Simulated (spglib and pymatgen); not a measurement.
Total pair distribution g(r) of the ideal crystal, all pairs weighted alike, broadened by a Gaussian of σ = 0.08 Å:

```
r (Å) | g(r)
      2.3 |  0.00
      2.4 |  0.06
      2.5 | ### 0.65
      2.6 | ######## 1.53
      2.7 | #### 0.76
      2.8 |  0.08
      2.9 |  0.06
      3.0 | ##### 0.90
      3.1 | ##################### 4.02
      3.2 | ############################## 5.85
      3.3 | ############### 2.95
      3.4 | ### 0.54
      3.5 |  0.03
      3.6 |  0.01
      3.7 | # 0.23
      3.8 | ####### 1.27
      3.9 | ######### 1.77
      4.0 | #### 0.81
      4.1 | ### 0.64
      4.2 | ###### 1.19
      4.3 | #### 0.73
      4.4 | ##### 0.93
      4.5 | #### 0.85
      4.6 | # 0.17
      4.7 |  0.02
      4.8 | # 0.16
      4.9 | #### 0.73
      5.0 | #### 0.80
      5.1 | ##### 0.97
      5.2 | ######## 1.60
      5.3 | ######### 1.66
      5.4 | ########### 2.06
      5.5 | ######### 1.72
      5.6 | #### 0.73
      5.7 | ### 0.55
      5.8 | ### 0.65
      5.9 | #### 0.87
      6.0 | ######## 1.50
```

Q: To which candidate does the pair distribution belong?
A) ZnSe, F-43m (No. 216), a = b = c = 5.6649 Å, α = β = γ = 90.00°
B) CaZn, Cmcm (No. 63), a = 4.2033 Å, b = 11.2011 Å, c = 4.4503 Å, α = β = γ = 90.00°
C) CaZn2, Imma (No. 74), a = 4.5492 Å, b = 7.3430 Å, c = 7.4307 Å, α = β = γ = 90.00°
D) CaZn2, P6₃/mmc (No. 194), a = b = 5.5883 Å, c = 8.6839 Å, α = β = 90.00°, γ = 120.00°

A: B, CaZn, Cmcm (No. 63), a = 4.2033 Å, b = 11.2011 Å, c = 4.4503 Å, α = β = γ = 90.00°

Other candidates: CaZn2, DFT-relaxed, Materials Project mp-13364; ZnSe, DFT-relaxed, Materials Project mp-1190; CaZn2, DFT-relaxed, Materials Project mp-1725.

The structure is the DFT-relaxed one (GGA, GGA+U or r2SCAN) of Materials Project entry mp-30483. (spglib and pymatgen; tolerance 0.01 Å.)
